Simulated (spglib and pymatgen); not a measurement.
Space group Pnma (No. 62); a = 11.6640 Å, b = 3.6119 Å, c = 10.2222 Å, α = 90.00°, β = 90.00°, γ = 90.00°

```
atom  site  symmetry       x       y       z
----  ----  --------  ------  ------  ------
Lu      4c       .m.  0.2033  0.2500  0.9172
Co      4c       .m.  0.0101  0.7500  0.2838
Co      4c       .m.  0.4867  0.2500  0.4069
Co      4c       .m.  0.1765  0.2500  0.2209
Co      4c       .m.  0.1986  0.2500  0.6171
Co      4c       .m.  0.4314  0.2500  0.0329
P       4c       .m.  0.1130  0.2500  0.4182
P       4c       .m.  0.3697  0.2500  0.2311
P       4c       .m.  0.1096  0.7500  0.1003
```

Task: How many optical modes are there at Γ, of which symmetry, and which show in IR and Raman spectra?

Result: Point group mmm, 36 atoms in the primitive cell, 108 modes. Γ = 18Ag + 9B1g + 18B2g + 9B3g + 9Au + 18B1u + 9B2u + 18B3u. Acoustic: B1u + B2u + B3u. IR active: 17B1u + 8B2u + 17B3u. Raman active: 18Ag + 9B1g + 18B2g + 9B3g. Silent: 9Au. (Labels as in phonopy's character tables, standard setting.)

The structure is the DFT-relaxed one (GGA, GGA+U or r2SCAN) of Materials Project entry mp-1196904. By spglib and pymatgen, symprec 0.01 Å.
